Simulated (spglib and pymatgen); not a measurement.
## Ba2SmMoO6 in I4/m

```cif
data_Ba4Mo2O12Sm2
_chemical_formula_sum 'Ba4 Sm2 Mo2 O12'
_space_group_name_H-M_alt 'I4/m'
_space_group_IT_number 87
_space_group_name_Hall '-I 4'
_cell_length_a 6.12665
_cell_length_b 6.12665
_cell_length_c 8.51321
_cell_angle_alpha 90.000
_cell_angle_beta 90.000
_cell_angle_gamma 90.000
loop_
_atom_site_label
_atom_site_type_symbol
_atom_site_symmetry_multiplicity
_atom_site_Wyckoff_symbol
_atom_site_fract_x
_atom_site_fract_y
_atom_site_fract_z
_atom_site_occupancy
Ba1 Ba 4 d 0.00000 0.50000 0.25000 1
Sm1 Sm 2 a 0.00000 0.00000 0.00000 1
Mo1 Mo 2 b 0.00000 0.00000 0.50000 1
O1 O 4 e 0.00000 0.00000 0.27124 1
O2 O 8 h 0.24732 0.28247 0.00000 1
```

### Question
Describe the stacking of atomic layers parallel to (100) and the surface mesh of an ideal cut.

### Answer
Surface mesh 6.127 Å × 8.513 Å, angle 90.0°, area 52.16 Å². The stacking repeats (up to a lateral shift) every 3.063 Å. Layers (atoms within 0.1 Å grouped), per mesh:

```
layer  height (Å)         atoms  gap to next (Å)
-----  ----------  ------------  ---------------
1            0.00             O             0.20
2            0.20            O2             0.20
3            0.40             O             1.33
4            1.73  Ba2 Mo O2 Sm             1.33
```

The structure is the DFT-relaxed one (GGA, GGA+U or r2SCAN) of Materials Project entry mp-1095110. Worked out with spglib and pymatgen to 0.01 Å.
